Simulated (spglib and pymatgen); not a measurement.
**YbNdSe₃ structure problem**

An unreduced description of a crystal follows.

```
YbNdSe3
1.0
   -1.48790    -7.15564     1.82653
   -9.08645    -6.93745    -3.50850
   -0.61494   -14.47760     0.28375
Nd Se Yb
2 6 2
Direct
  0.72367   0.26038   0.69196
  0.22367   0.76038   0.19440
  0.39821   0.58584   0.80170
  0.22367   0.76038   0.55282
  0.04913   0.93492   0.80170
  0.72367   0.26038   0.33354
  0.89821   0.08584   0.08466
  0.54913   0.43492   0.08466
  0.97367   0.01038   0.44318
  0.47367   0.51038   0.44318
```

Question: Determine the space group and list the independent atoms.

Answer: Orthorhombic, point group mmm, Pearson symbol oS20; the primitive cell holds 10 atoms. Sites, in one of the equivalent choices of origin:

Space group Cmcm (No. 63); a = 4.117 Å, b = 14.493 Å, c = 9.287 Å, α = 90.00°, β = 90.00°, γ = 90.00°

```csv
atom,site,symmetry,x,y,z
Yb,4a,2/m..,0.0000,0.0000,0.0000
Nd,4c,m2m,0.0000,0.2488,0.7500
Se,4c,m2m,0.0000,0.1096,0.2500
Se,8f,m..,0.0000,0.3585,0.0755
```

The structure is the DFT-relaxed one (GGA, GGA+U or r2SCAN) of Materials Project entry mp-11787. Analysis: spglib and pymatgen, 0.01 Å.
